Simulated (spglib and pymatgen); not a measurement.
Film: Er3Fe2Ge3, Cmcm (No. 63), a = 4.1353 Å, b = 10.5778 Å, c = 13.6942 Å, α = β = γ = 90.00°.

Substrate: Cu, Fm-3m (No. 225), a = b = c = 3.5774 Å, α = β = γ = 90.00°; face (001).

Question: How well do low-index faces of Er3Fe2Ge3 match Cu (001)? Give a small common cell within about 3 % in length and 1 % in angle.

Answer: Several could match; the one computed here: lattice matching after Zur and McGill, cells up to 250 Å², about 3 % in length and 1 % in angle, strain as put on the film; geometry alone, chemistry at the interface ignored.

```json
[
 {"film face": "(100)", "film meshes": "none", "substrate meshes": "–", "area (Å²)": "–", "side 1 (Å)": "–", "side 2 (Å)": "–", "angle (°)": "–", "strain 1 (%)": "–", "strain 2 (%)": "–"},
 {"film face": "(010)", "film meshes": "none", "substrate meshes": "–", "area (Å²)": "–", "side 1 (Å)": "–", "side 2 (Å)": "–", "angle (°)": "–", "strain 1 (%)": "–", "strain 2 (%)": "–"},
 {"film face": "(001)", "film meshes": "6", "substrate meshes": "21", "area (Å²)": "134.4", "side 1 (Å)": "5.66", "side 2 (Å)": "23.86", "angle (°)": "84.6", "strain 1 (%)": "-0.4", "strain 2 (%)": "+2.8"},
 {"film face": "(110)", "film meshes": "none", "substrate meshes": "–", "area (Å²)": "–", "side 1 (Å)": "–", "side 2 (Å)": "–", "angle (°)": "–", "strain 1 (%)": "–", "strain 2 (%)": "–"}
]
```

Cu: The structure is the DFT-relaxed one (GGA, GGA+U or r2SCAN) of Materials Project entry mp-30.

Structure: Materials Project mp-1106108, relaxed with DFT. (spglib and pymatgen; tolerance 0.01 Å.)
